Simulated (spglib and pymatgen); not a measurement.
# BaSm₂NiO₅ in Immm

```cif
data_Ba2Ni2O10Sm4
_chemical_formula_sum 'Ba2 Sm4 Ni2 O10'
_space_group_name_H-M_alt 'Immm'
_space_group_IT_number 71
_space_group_name_Hall '-I 2 2'
_cell_length_a 3.83947
_cell_length_b 5.92142
_cell_length_c 11.68375
_cell_angle_alpha 90.000
_cell_angle_beta 90.000
_cell_angle_gamma 90.000
loop_
_atom_site_label
_atom_site_type_symbol
_atom_site_symmetry_multiplicity
_atom_site_Wyckoff_symbol
_atom_site_fract_x
_atom_site_fract_y
_atom_site_fract_z
_atom_site_occupancy
Ba1 Ba 2 d 0.00000 0.50000 0.00000 1
Sm1 Sm 4 i 0.00000 0.00000 0.20273 1
Ni1 Ni 2 b 0.50000 0.00000 0.00000 1
O1 O 2 a 0.00000 0.00000 0.00000 1
O2 O 8 l 0.00000 0.25889 0.35321 1
```

Problem. Describe the stacking of atomic layers parallel to (011) and the surface mesh of an ideal cut.

Solution. Surface mesh 3.839 Å × 6.825 Å, angle 106.3°, area 25.15 Å². The stacking repeats (up to a lateral shift) every 5.282 Å. Layers (atoms within 0.1 Å grouped), per mesh:

| layer | height (Å) | atoms | formal charge | gap to next (Å) |
|---|---|---|---|---|
| 1 | 0.00 | O | -2 | 0.59 |
| 2 | 0.59 | Ba | +2 | 0.59 |
| 3 | 1.18 | O | -2 | 0.98 |
| 4 | 2.16 | Sm | +3 | 0.57 |
| 5 | 2.73 | O | -2 | 0.50 |
| 6 | 3.23 | Ni O | 0 | 0.50 |
| 7 | 3.73 | O | -2 | 0.57 |
| 8 | 4.30 | Sm | +3 | 0.98 |

With formal charges Ba +2, Sm +3, Ni +2, O -2: the layers are charged, but a repeat unit that starts at layer 6 has no dipole, Tasker type II (non-polar for that cut).

Coordinates from mp-19199 of the Materials Project (computed, not measured). Analysis: spglib and pymatgen, 0.01 Å.
